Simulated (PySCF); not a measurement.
Gas-phase reaction: 3 SnH₄ + 2 CH₃C(CH₃)₂CH₃ + 2 C = 3 Sn(CH₃)₄

Energies from PySCF (xtb for GFN2), thermal terms from the rigid-rotor harmonic-oscillator model, ideal gas at 1 bar. † marks an energy on the PBE0/def2-TZVP geometry and frequencies; other levels use their own. MP2 and CCSD(T) freeze the core. Open shells (unrestricted): C (multiplicity 3, electronic degeneracy 9); the rest are closed-shell singlets. GFN2 has no spin-polarisation term. Spin-orbit splitting is ignored; it lowers the true energy and changes the entropy of C. Sn: scalar-relativistic def2 core potential, no spin-orbit coupling. MP2 isn't extrapolated to the basis-set limit; its ΔH°(298 K) is -1498.5 kJ in def2-SVP and -1692.4 kJ in def2-TZVPP. CCSD(T) isn't extrapolated to the basis-set limit. The harmonic model lacks anharmonicity and excited electronic states, which grow with temperature; levels with a mode under 35 cm⁻¹ are left out. Internal rotation in CH₃C(CH₃)₂CH₃, Sn(CH₃)₄ is treated as a harmonic vibration of one conformer, which makes the entropy rough.

```tsv
level	ΔE electronic, kJ	ΔH°(298 K), kJ	ΔS°(298 K), J/K	ΔG°(1400 K), kJ
CCSD(T)/def2-SVP†	-1492	-1397	-379	-900
GFN2-xTB	-1417	-1324	-351	-869
M06-2X/def2-TZVP†	-1758	-1663	-379	-1166
MP2/def2-SVP†	-1594	-1498	-379	-1002
MP2/def2-TZVPP†	-1788	-1692	-379	-1196
PBE/def2-SVP	-1699	-1603	-365	-1128
r2SCAN/def2-TZVP†	-1707	-1612	-379	-1115
ωB97M-V/def2-TZVP†	-1687	-1592	-379	-1095
ωB97X-V/def2-TZVP†	-1678	-1582	-379	-1086
```
ΔH° is lowest at MP2/def2-TZVPP† and highest at GFN2-xTB. No reference value is set beside these.
